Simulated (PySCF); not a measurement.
Gas-phase reaction: 2 Ge2H6 + 2 GeF3 → 3 GeH2F2 + 3 GeH2

Method: PySCF energies plus ideal-gas RRHO corrections (1 bar). † marks an energy on the PBE0/def2-TZVP geometry and frequencies; other levels use their own. CCSD(T) freezes the core. 6-31G* has spherical d functions here. Open shells (unrestricted): GeF3 (multiplicity 2); the rest are closed-shell singlets. B3LYP is the form with VWN-RPA correlation. Ge: all electrons, no relativistic terms. GeF3, GeH2F2, GeH2: computed as isolated molecules; such fragments, hydroxides, amides, oligomers or adducts are transient or little studied in the gas. CCSD(T) isn't extrapolated to the basis-set limit; its ΔH°(298 K) is 242.3 kJ in def2-SVP and 277.9 kJ in def2-TZVPP. The harmonic model lacks anharmonicity and excited electronic states, which grow with temperature; levels with a mode under 35 cm⁻¹ are left out. Internal rotation in Ge2H6 is treated as a harmonic vibration of one conformer, which makes the entropy rough.

ΔH° and ΔS° at 298 K: B3LYP/def2-TZVP† 233 kJ, 294 J/K; CCSD(T)/def2-SVP† 242 kJ, 294 J/K; HF/6-31G* 244 kJ, 299 J/K.

Problem. With the heat capacities included, give log10 K (1 bar) at 500, 600, 800, 1000, 1800 K from B3LYP/def2-TZVP†, CCSD(T)/def2-SVP†, HF/6-31G*.

Solution. 
```csv
T (K),B3LYP/def2-TZVP†,CCSD(T)/def2-SVP†,HF/6-31G*
500,-9.1,-10.1,-9.9
600,-5.2,-6.0,-5.8
800,-0.3,-0.9,-0.6
1000,2.6,2.1,2.4
1800,7.4,7.1,7.4
```
